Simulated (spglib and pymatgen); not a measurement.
K2LiInCl6 in Fm-3m

Space group Fm-3m (No. 225); a = 10.2305 Å, b = 10.2305 Å, c = 10.2305 Å, α = 90.00°, β = 90.00°, γ = 90.00°

```
atom  site  symmetry       x       y       z
----  ----  --------  ------  ------  ------
K       8c      -43m  0.2500  0.2500  0.2500
Li      4b      m-3m  0.5000  0.5000  0.5000
In      4a      m-3m  0.0000  0.0000  0.0000
Cl     24e      4m.m  0.0000  0.0000  0.2482
```

### Question
What layers does a cut along (110) meet, and what is the surface unit cell?

### Answer
Surface mesh 7.234 Å × 10.230 Å, angle 90.0°, area 74.01 Å². The stacking repeats (up to a lateral shift) every 3.617 Å. Layers (atoms within 0.1 Å grouped), per mesh:

```
layer  height (Å)         atoms  formal charge  gap to next (Å)
-----  ----------  ------------  -------------  ---------------
1            0.01           Cl4             -4             1.81
2            1.82  Cl2 In K2 Li             +4             1.81
```

With formal charges K +1, Li +1, In +3, Cl -1: every repeat unit of whole layers carries a dipole, Tasker type III (polar); the ideal cut needs charge compensation.

Structure: Materials Project mp-1111672, relaxed with DFT. Analysis: spglib and pymatgen, 0.01 Å.
